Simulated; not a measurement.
Band structure of ZrTi (P1, 2 atoms in the cell).

```
CELL_PARAMETERS angstrom
      3.11193     0.00000     0.00000
      0.00000     3.11193     0.00000
      0.00000     0.00000     4.19777
ATOMIC_POSITIONS crystal
  Zr 0.50218 0.50043 0.51664
  Ti 0.99782 0.99957 0.98336
```

Method of the run: LDA (PW92), PAW files made with PBE (plane waves).

Settings: kpoints.mp_grid.grid = 8 8 6; hamiltonian.xc = lda; hamiltonian.pseudopotentials = {kind: paw} (an earlier, softer set of the program's PAW files); scf.occupations.method = gaussian; scf.occupations.width = 0.0073 Ry; kpoints.band_path.npoints = 8.

The starting cell comes from a database of computed structures (which also holds hypothetical and non-ambient phases and stackings), without a prior relaxation at this level. Its atoms were displaced at random from the sites of space group no. 123. Spin polarisation is off.

Levels in eV from the Fermi level, bands 9 to 15:
```
point      9     10     11     12     13     14    15
-----  -----  -----  -----  -----  -----  -----  ----
Γ      -5.74  -2.78  -2.12   0.67   0.68   1.13  2.07
X      -2.33  -1.75  -0.67  -0.49   0.11   0.29  1.20
M      -3.18  -2.43  -1.88  -1.88   2.65   2.65  3.04
Z      -3.60  -3.21  -1.15  -0.35   0.77   1.48  1.48
R      -3.06  -2.54   0.38   0.42   0.70   0.74  1.22
A      -2.10  -1.05  -0.86  -0.86  -0.11  -0.11  1.61
```

Bands cross the Fermi level along this path, so the cell is metallic at this level.

Keys are those of the program.
